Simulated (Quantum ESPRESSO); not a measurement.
# Quantum ESPRESSO run on PbSe (P1, 2 atoms in the cell): self-consistent single point

Level of theory: PBE, GBRV 1.5 ultrasoft (PBE) pseudopotentials (plane waves; Quantum ESPRESSO).

Input:

```fortran
&CONTROL
    calculation = 'scf'
    prefix = 'PbSe'
    outdir = './tmp/'
    pseudo_dir = './'
    verbosity = 'high'
    tprnfor = .true.
    tstress = .true.
/
&SYSTEM
    ibrav = 0
    nat = 2
    ntyp = 2
    ecutwfc = 40
    ecutrho = 200
    occupations = 'smearing'
    smearing = 'gaussian'
    degauss = 0.0036749
/
&ELECTRONS
    conv_thr = 1.0d-10
/
ATOMIC_SPECIES
Pb   207.2000  pb_pbe_v1.uspp.F.UPF
Se    78.9710  se_pbe_v1.uspp.F.UPF
CELL_PARAMETERS {angstrom}
   0.0000000000     3.0908250000     3.0908250000
   3.0908250000     0.0000000000     3.0908250000
   3.0908250000     3.0908250000     0.0000000000
ATOMIC_POSITIONS {crystal}
Pb   -0.0046850000    0.0055270000   -0.0026900000
Se    0.5046850000    0.4944730000    0.5026900000
K_POINTS {automatic}
7 7 7  0 0 0
```

Output (repeated stretches shortened):

```
     G-vector sticks info
     --------------------
     sticks:   dense  smooth     PW     G-vecs:    dense   smooth      PW
     Sum         955     745    235                19027    13635    2277

     bravais-lattice index     =            0
     lattice parameter (alat)  =       8.2602  a.u.
     unit-cell volume          =     398.5197 (a.u.)^3
     number of atoms/cell      =            2
     number of atomic types    =            2
     number of electrons       =        20.00
     number of Kohn-Sham states=           14
     kinetic-energy cutoff     =      40.0000  Ry
     charge density cutoff     =     200.0000  Ry
     scf convergence threshold =      1.0E-10
     mixing beta               =       0.7000
     number of iterations used =            8  plain     mixing
     Exchange-correlation= SLA  PW   PBE  PBE
                           (   1   4   3   4   0   0   0)

     crystal axes: (cart. coord. in units of alat)
               a(1) = (   0.000000   0.707107   0.707107 )
               a(2) = (   0.707107   0.000000   0.707107 )
               a(3) = (   0.707107   0.707107   0.000000 )

     reciprocal axes: (cart. coord. in units 2 pi/alat)
               b(1) = ( -0.707107  0.707107  0.707107 )
               b(2) = (  0.707107 -0.707107  0.707107 )
               b(3) = (  0.707107  0.707107 -0.707107 )

     ./pb_pbe_v1.uspp.F.UPF
     Pseudo is Ultrasoft + core correction, Zval = 14.0
     Using radial grid of  899 points,  6 beta functions with:
     Q(r) pseudized with  6 coefficients,  rinner =    1.000   1.000   1.000
                                                       1.000   1.000

     ./se_pbe_v1.uspp.F.UPF
     Pseudo is Ultrasoft + core correction, Zval =  6.0
     Using radial grid of  877 points,  6 beta functions with:
     Q(r) pseudized with  8 coefficients,  rinner =    1.300   1.300   1.300
                                                       1.300   1.300

     atomic species   valence    mass     pseudopotential
     Pb               14.00   207.20000     Pb( 1.00)
     Se                6.00    78.97100     Se( 1.00)

     No symmetry found

   Cartesian axes

     site n.     atom                  positions (alat units)
         1        Pb     tau(   1) = (   0.0020061  -0.0052149   0.0005954  )
         2        Se     tau(   2) = (   0.7051007   0.7123217   0.7065114  )

   Crystallographic axes

     site n.     atom                  positions (cryst. coord.)
         1        Pb     tau(   1) = ( -0.0046850  0.0055270 -0.0026900  )
         2        Se     tau(   2) = (  0.5046850  0.4944730  0.5026900  )

     number of k points=   172  Gaussian smearing, width (Ry)=  0.0037
                       cart. coord. in units 2pi/alat
        k(    1) = (   0.0000000   0.0000000   0.0000000), wk =   0.0058309
        k(    2) = (   0.1010153   0.1010153  -0.1010153), wk =   0.0116618
        k(    3) = (   0.2020305   0.2020305  -0.2020305), wk =   0.0116618
   [... 169 lines left out ...]

     Dense  grid:    19027 G-vectors     FFT dimensions: (  40,  40,  40)

     Smooth grid:    13635 G-vectors     FFT dimensions: (  36,  36,  36)

     Initial potential from superposition of free atoms

     starting charge      19.9976, renormalised to      20.0000

     negative rho (up, down):  1.656E-02 0.000E+00

     Self-consistent Calculation

     iteration #  1     ecut=    40.00 Ry     beta= 0.70
     Davidson diagonalization with overlap

---- Real-time Memory Report at c_bands before calling an iterative solver
           116 MiB given to the printing process from OS
            84 MiB allocation reported by mallinfo(arena+hblkhd)
------------------
     ethr =  1.00E-02,  avg # of iterations =  3.6

     Threshold (ethr) on eigenvalues was too large:
     Diagonalizing with lowered threshold

     Davidson diagonalization with overlap

---- Real-time Memory Report at c_bands before calling an iterative solver
           173 MiB given to the printing process from OS
            89 MiB allocation reported by mallinfo(arena+hblkhd)
------------------
     ethr =  4.17E-04,  avg # of iterations =  1.3

     negative rho (up, down):  1.553E-02 0.000E+00

     total energy              =    -207.80917473 Ry
     estimated scf accuracy    <       0.08203024 Ry

     iteration #  2     ecut=    40.00 Ry     beta= 0.70
     Davidson diagonalization with overlap

---- Real-time Memory Report at c_bands before calling an iterative solver
           178 MiB given to the printing process from OS
            94 MiB allocation reported by mallinfo(arena+hblkhd)
------------------
     ethr =  4.10E-04,  avg # of iterations =  2.1

     negative rho (up, down):  1.601E-02 0.000E+00

     total energy              =    -207.82946139 Ry
     estimated scf accuracy    <       0.05885797 Ry

     iteration #  3     ecut=    40.00 Ry     beta= 0.70
     Davidson diagonalization with overlap

---- Real-time Memory Report at c_bands before calling an iterative solver
           179 MiB given to the printing process from OS
            94 MiB allocation reported by mallinfo(arena+hblkhd)
------------------
     ethr =  2.94E-04,  avg # of iterations =  2.0

     negative rho (up, down):  1.590E-02 0.000E+00

     total energy              =    -207.84246395 Ry
     estimated scf accuracy    <       0.00048444 Ry

   [... 5 blocks of this kind left out ...]

     iteration #  9     ecut=    40.00 Ry     beta= 0.70
     Davidson diagonalization with overlap

---- Real-time Memory Report at c_bands before calling an iterative solver
           181 MiB given to the printing process from OS
            97 MiB allocation reported by mallinfo(arena+hblkhd)
------------------
     ethr =  3.80E-11,  avg # of iterations =  1.0

     negative rho (up, down):  1.608E-02 0.000E+00

     total energy              =    -207.84258805 Ry
     estimated scf accuracy    <          2.5E-09 Ry

     iteration # 10     ecut=    40.00 Ry     beta= 0.70
     Davidson diagonalization with overlap

---- Real-time Memory Report at c_bands before calling an iterative solver
           182 MiB given to the printing process from OS
            97 MiB allocation reported by mallinfo(arena+hblkhd)
------------------
     ethr =  1.25E-11,  avg # of iterations =  4.8

     negative rho (up, down):  1.608E-02 0.000E+00

     End of self-consistent calculation

          k = 0.0000 0.0000 0.0000 (  1687 PWs)   bands (ev):

    -9.0528  -9.0524  -9.0523  -9.0459  -9.0458  -5.6102   1.3899   5.9923
     5.9976   5.9984  12.3704  12.3725  12.3892  14.3328

     occupation numbers
     1.0000   1.0000   1.0000   1.0000   1.0000   1.0000   1.0000   1.0000
     1.0000   1.0000   0.0000   0.0000   0.0000   0.0000

          k = 0.1010 0.1010-0.1010 (  1714 PWs)   bands (ev):

    -9.0523  -9.0520  -9.0516  -9.0449  -9.0447  -5.4647   0.9383   6.0449
     6.0486   6.3036  11.1433  11.5939  11.6048  14.1265

     occupation numbers
     1.0000   1.0000   1.0000   1.0000   1.0000   1.0000   1.0000   1.0000
     1.0000   1.0000   0.0000   0.0000   0.0000   0.0000

   [... 170 blocks of this kind left out ...]

     the Fermi energy is     7.9579 ev

!    total energy              =    -207.84258805 Ry
     estimated scf accuracy    <          9.1E-11 Ry
     smearing contrib. (-TS)   =      -0.00000000 Ry
     internal energy E=F+TS    =    -207.84258805 Ry

     The total energy is F=E-TS. E is the sum of the following terms:
     one-electron contribution =     -41.29179277 Ry
     hartree contribution      =      33.24614224 Ry
     xc contribution           =     -93.07598320 Ry
     ewald contribution        =    -106.72095432 Ry

     convergence has been achieved in  10 iterations

     negative rho (up, down):  1.608E-02 0.000E+00

     Forces acting on atoms (cartesian axes, Ry/au):

     atom    1 type  1   force =    -0.00022374    0.00059549   -0.00006599
     atom    2 type  2   force =     0.00022374   -0.00059549    0.00006599

     Total force =     0.000904     Total SCF correction =     0.000054

     negative rho (up, down):  1.608E-02 0.000E+00
          total   stress  (Ry/bohr**3)                   (kbar)     P=        7.14
   0.00004733  -0.00000054   0.00000006            6.96       -0.08        0.01
  -0.00000054   0.00005174  -0.00000016           -0.08        7.61       -0.02
   0.00000006  -0.00000016   0.00004664            0.01       -0.02        6.86

   JOB DONE.
```

The run converged in 10 iterations.

The starting cell comes from a database of computed structures (which also holds hypothetical and non-ambient phases and stackings), without a prior relaxation at this level. Its atoms were displaced at random from the sites of space group no. 225.

Cost on one core of a shared machine: roughly 2 min.
